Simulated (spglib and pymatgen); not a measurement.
DyAlZn: a form to analyse

This cell was written in a non-standard basis with a shifted origin.

```
CELL_PARAMETERS angstrom
      4.44095     0.00000     7.17732
      4.44095     0.00000     0.00000
     -2.22048     3.84598     7.17732
ATOMIC_POSITIONS crystal
  Al 0.91238 0.57048 0.86918
  Al 0.74571 0.07048 0.53585
  Dy 0.32905 0.82048 0.20251
  Dy 0.82905 0.32048 0.20251
  Zn 0.41238 0.07048 0.86918
  Zn 0.24571 0.57048 0.53585
```

**Question.** What is the symmetry of this crystal? Give space group, standard cell and sites.

**Answer.** Hexagonal, point group 6/mmm, Pearson symbol hP6; the primitive cell holds 6 atoms. Sites, in one of the equivalent choices of origin:

Space group P6₃/mmc (No. 194); a = b = 4.441 Å, c = 7.177 Å, α = β = 90.00°, γ = 120.00°

```
atom  site  symmetry       x       y       z
----  ----  --------  ------  ------  ------
Dy      2a      -3m.  0.0000  0.0000  0.0000
Al      2c      -6m2  0.3333  0.6667  0.2500
Zn      2d      -6m2  0.6667  0.3333  0.2500
```

Structure: Materials Project mp-1018674, relaxed with DFT. By spglib and pymatgen, symprec 0.01 Å.
